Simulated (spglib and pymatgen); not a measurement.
Simulated powder pattern, Cu Kα, λ = 1.54184 Å (kinematic, ideal powder, no thermal factors, no anomalous dispersion; the 14 strongest lines at most, above 1 %, up to 2θ = 90°):

```json
[
 {"2θ (°)": "19.04", "I/Imax (%)": "13"},
 {"2θ (°)": "27.30", "I/Imax (%)": "41"},
 {"2θ (°)": "27.89", "I/Imax (%)": "100"},
 {"2θ (°)": "27.93", "I/Imax (%)": "47"},
 {"2θ (°)": "33.27", "I/Imax (%)": "25"},
 {"2θ (°)": "33.36", "I/Imax (%)": "44"},
 {"2θ (°)": "39.22", "I/Imax (%)": "14"},
 {"2θ (°)": "39.31", "I/Imax (%)": "13"},
 {"2θ (°)": "41.04", "I/Imax (%)": "17"},
 {"2θ (°)": "43.98", "I/Imax (%)": "11"},
 {"2θ (°)": "53.08", "I/Imax (%)": "14"},
 {"2θ (°)": "56.22", "I/Imax (%)": "10"},
 {"2θ (°)": "59.51", "I/Imax (%)": "11"},
 {"2θ (°)": "61.52", "I/Imax (%)": "9.1"}
]
```

Q: To which candidate does the pattern belong?
A. RbBaPO4, Pnma (No. 62), a = 7.9499 Å, b = 5.8059 Å, c = 10.2622 Å, α = β = γ = 90.00°
B. RbPH2O2, Pnma (No. 62), a = 8.2742 Å, b = 6.4522 Å, c = 7.7203 Å, α = β = γ = 90.00°
C. RbMgPO4, Pna2₁ (No. 33), a = 8.7970 Å, b = 9.2949 Å, c = 5.3862 Å, α = β = γ = 90.00°
D. RbP2H3O6, P-1 (No. 2), a = 7.3249 Å, b = 7.5386 Å, c = 7.8548 Å, α = 88.13°, β = 63.66°, γ = 62.80°

A: C, RbMgPO4, Pna2₁ (No. 33), a = 8.7970 Å, b = 9.2949 Å, c = 5.3862 Å, α = β = γ = 90.00°

Other candidates: RbPH2O2, DFT-relaxed, Materials Project mp-24212; RbP2H3O6, DFT-relaxed, Materials Project mp-1190228; RbBaPO4, DFT-relaxed, Materials Project mp-17832.

Coordinates from mp-975103 of the Materials Project (computed, not measured). Analysis: spglib and pymatgen, 0.01 Å.
